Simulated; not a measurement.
Consider the energy of the reaction as written. Reaction: 2 S (Fddd) + C (graphite) + 2 Cr (bcc) → cell A. Negative: the products are lower in energy.

Cell A: a slab of composition Cr2CS2, 5 atoms, hexagonal cell of 3.00 Å (7.8 Å²), symmetry P-3m1 within 0.02 Å, 5.2 Å thick under 16 Å of vacuum, in-plane vectors held at the given values, so it may be strained; planes from bottom to top: S | Cr | C | Cr | S; a model cell; partly filled levels (a metallic host or states in the gap) with PBE; spin state with PBE: parallel moments, net moment 1.8 μB a cell, k-point mesh 11×11×1.
```
CELL_PARAMETERS angstrom
      3.00000     0.00000     0.00000
      1.50000     2.59808     0.00000
      0.00000     0.00000    21.08701
ATOMIC_POSITIONS crystal
  C  0.00000 0.00000 0.50000
  Cr 0.33333 0.33333 0.54920
  Cr 0.66667 0.66667 0.45080
  S  0.66667 0.66667 0.62232
  S  0.33333 0.33333 0.37768
```

Reference: S (Fddd), 32 atoms in the cell, k-point mesh 4×4×4 on the run's own vectors. Conventional cell: a = 10.321 Å, b = 12.692 Å, c = 24.375 Å, α = 90.00°, β = 90.00°, γ = 90.00°.

Reference: C (graphite, P6₃/mmc), 4 atoms in the cell, k-point mesh 18×18×6 on the run's own vectors. Conventional cell: a = 2.465 Å, b = 2.465 Å, c = 6.742 Å, α = 90.00°, β = 90.00°, γ = 120.00°.

Reference: Cr (bcc, Im-3m), 2 atoms in the cell; spin state with PBE: moments up on 1 and down on 1 atoms, net moment 0.0 μB a cell, k-point mesh 20×20×20 on the run's own vectors. Conventional cell: a = 2.829 Å, b = 2.829 Å, c = 2.829 Å, α = 90.00°, β = 90.00°, γ = 90.00°.

Plane-wave PAW calculations with the program, its default PAW set, cutoff 420 eV. The structures are at rest with PBE+D3(BJ), within the held lattices; other levels are single points on them. Neutral cells; Fermi-Dirac smearing of at most 0.10 eV in the solids, energies taken to zero width. The lattices are those relaxed with PBE+D3(BJ) or held as stated, so at other levels the solids can be strained, which adds to the spread. Larger cells are relaxed from a start prepared with the learned potential CHGNet, on a coarser mesh till forces fall under 0.03 eV/Å, which some starts already meet. A dispersion term (D3(BJ), or D4 for r2SCAN) was computed beside these levels and is taken off wherever the name lacks it. Space groups of crystals are read within 0.01 Å. Nuclei at rest; no vibrational terms. No structure search was made; lower ones may exist. The d electrons get no Hubbard U. No search over spin orders was made beyond those shown. Values are for these cell sizes. Cell A has symmetry P-3m1 within 0.02 Å and got no random move, so less symmetric positions, which may lie lower, weren't tried.

Q: Estimate the value that PBE+D3(BJ) returns for this input.

A: -1.43 eV, for 2 S (Fddd) + C (graphite) + 2 Cr (bcc) → cell A.

Q: What do the other levels give, and how wide is the spread?

A: 
```tsv
Method	value (eV)	less PBE+D3(BJ)
PBE	-1.55	-0.12
```

The levels shown span 0.12 eV, from PBE (-1.55) to PBE+D3(BJ) (-1.43).
